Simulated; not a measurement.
Density of states of Zn (P6_3/mmc, 2 atoms in the cell).

```xyz
2
Lattice="2.6261 0.0000 0.0000 -1.3131 2.2743 0.0000 0.0000 0.0000 4.8951" Properties=species:S:1:pos:R:3 pbc="T T T"
Zn     0.0000     1.5162     1.2238
Zn     1.3131     0.7581     3.6713
```

Method of the run: PBEsol, PAW files made with PBE (plane waves).

SCF settings: basis.ecutwfc = 420 eV; kpoints.mp_grid.grid = 12 12 6; hamiltonian.xc = pbesol; hamiltonian.pseudopotentials = {kind: paw} (the program's default PAW files); scf.occupations.method = fermi_dirac; scf.occupations.width = 0.1 eV. Keys of the DOS step: output.dos.nscf_kmesh.grid = 12 12 6.

The starting cell comes from a database of computed structures (which also holds hypothetical and non-ambient phases and stackings), without a prior relaxation at this level. Its lattice was rescaled by a random factor within 2.5 % of one.

Total DOS (both spins), as means of the tabulated values in each energy bin; the zero is the program's Fermi level or highest filled level, and the curve is cut to this window:

(E (eV), states/eV/cell): (-7.75, 12.9); (-7.25, 14.1); (-6.75, 0.63); (-6.25, 0.45); (-5.75, 0.44); (-5.25, 0.44); (-4.75, 0.46); (-4.25, 0.49); (-3.75, 0.52); (-3.25, 0.57); (-2.75, 0.55); (-2.25, 0.59); (-1.75, 0.59); (-1.25, 0.65); (-0.75, 0.46); (-0.25, 0.37); (0.25, 0.42); (0.75, 0.41)

Around zero the curve holds about 0.4 states/eV/cell.

Keys are those of the program.
